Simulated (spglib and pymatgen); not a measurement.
**MnSeO4: one structure**

```cif
data_Mn4O16Se4
_chemical_formula_sum 'Mn4 Se4 O16'
_space_group_name_H-M_alt 'Pnma'
_space_group_IT_number 62
_space_group_name_Hall '-P 2ac 2n'
_cell_length_a 9.28501
_cell_length_b 6.94996
_cell_length_c 4.98491
_cell_angle_alpha 90.000
_cell_angle_beta 90.000
_cell_angle_gamma 90.000
loop_
_atom_site_label
_atom_site_type_symbol
_atom_site_symmetry_multiplicity
_atom_site_Wyckoff_symbol
_atom_site_fract_x
_atom_site_fract_y
_atom_site_fract_z
_atom_site_occupancy
Mn1 Mn 4 a 0.00000 0.00000 0.00000 1
Se1 Se 4 c 0.31865 0.25000 0.01877 1
O1 O 8 d 0.37423 0.05178 0.16543 1
O2 O 4 c 0.12313 0.75000 0.20248 1
O3 O 4 c 0.13827 0.25000 0.04598 1
```

Q: Which lines does a powder of this crystal give with Cu Kα radiation (λ = 1.54184 Å)?

A: Simulated powder pattern, Cu Kα, λ = 1.54184 Å (kinematic, ideal powder, no thermal factors, no anomalous dispersion; the 30 strongest lines at most, above 1 %, up to 2θ = 90°):

| 2θ (°) | d (Å) | I/Imax (%) | hkl |
|---|---|---|---|
| 20.22 | 4.392 | 7.1 | (101) |
| 23.04 | 3.860 | 39 | (210) |
| 23.97 | 3.713 | 100 | (111) |
| 32.18 | 2.782 | 39 | (220) |
| 32.87 | 2.725 | 26 | (121) |
| 34.10 | 2.629 | 44 | (301) |
| 36.03 | 2.492 | 16 | (002) |
| 37.01 | 2.429 | 5.5 | (221) |
| 37.36 | 2.407 | 5.4 | (102) |
| 40.99 | 2.202 | 8.6 | (410) |
| 44.20 | 2.049 | 13 | (131) |
| 47.08 | 1.930 | 5.7 | (420) |
| 49.07 | 1.856 | 22 | (222) |
| 52.68 | 1.737 | 11 | (040) |
| 54.35 | 1.688 | 4.5 | (511) |
| 55.70 | 1.650 | 6.9 | (412) |
| 57.92 | 1.592 | 6.6 | (113) |
| 59.40 | 1.556 | 19 | (521) |
| 59.76 | 1.548 | 4.2 | (600) |
| 60.68 | 1.526 | 5.6 | (422) |
| 62.79 | 1.480 | 9.1 | (123) |
| 63.55 | 1.464 | 4.9 | (303) |
| 64.26 | 1.450 | 12 | (341) |
| 65.49 | 1.425 | 6.4 | (042) |
| 68.49 | 1.370 | 3.8 | (432) |
| 70.47 | 1.336 | 5.8 | (133) |
| 71.15 | 1.325 | 4.7 | (151) |
| 71.80 | 1.315 | 4.6 | (602) |
| 82.74 | 1.166 | 3.9 | (523) |
| 87.04 | 1.120 | 5.1 | (343) |

Coordinates from mp-22579 of the Materials Project (computed, not measured). Worked out with spglib and pymatgen to 0.01 Å.
